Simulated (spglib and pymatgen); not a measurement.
Data:

```
Yb(Al5Os)2
1.0
    4.60198    -5.14205     0.00000
    4.60198     5.14205     0.00000
    0.00000     0.00000     9.13907
Yb Al Os
2 20 4
Direct
  0.62618   0.37382   0.75000
  0.37382   0.62618   0.25000
  0.28268   0.02272   0.75000
  0.71732   0.97728   0.25000
  0.02272   0.28268   0.25000
  0.97728   0.71732   0.75000
  0.87647   0.12353   0.95548
  0.12353   0.87647   0.04452
  0.12353   0.87647   0.45548
  0.87647   0.12353   0.54452
  0.64358   0.91586   0.75000
  0.35642   0.08414   0.25000
  0.91586   0.64358   0.25000
  0.08414   0.35642   0.75000
  0.34470   0.65530   0.90044
  0.65530   0.34470   0.09956
  0.65530   0.34470   0.40044
  0.34470   0.65530   0.59956
  0.72325   0.72325   0.00000
  0.27675   0.27675   0.00000
  0.27675   0.27675   0.50000
  0.72325   0.72325   0.50000
  0.50000   0.00000   0.00000
  0.50000   0.00000   0.50000
  0.00000   0.50000   0.00000
  0.00000   0.50000   0.50000
```

Question: Determine the space group and list the independent atoms.

Answer: Orthorhombic, point group mmm, Pearson symbol oS52; the primitive cell holds 26 atoms. Sites, in one of the equivalent choices of origin:

Space group Cmcm (No. 63); a = 9.204 Å, b = 10.284 Å, c = 9.139 Å, α = β = γ = 90.00°

```
atom  site  symmetry       x       y       z
----  ----  --------  ------  ------  ------
Yb      4c       m2m  0.0000  0.6262  0.2500
Al      8g       ..m  0.1527  0.1300  0.2500
Al      8f       m..  0.0000  0.1235  0.5445
Al      8g       ..m  0.2797  0.3639  0.2500
Al      8f       m..  0.0000  0.3447  0.0996
Al      8e       2..  0.2768  0.0000  0.0000
Os      8d        -1  0.2500  0.2500  0.0000
```

Coordinates from mp-1192485 of the Materials Project (computed, not measured). By spglib and pymatgen, symprec 0.01 Å.
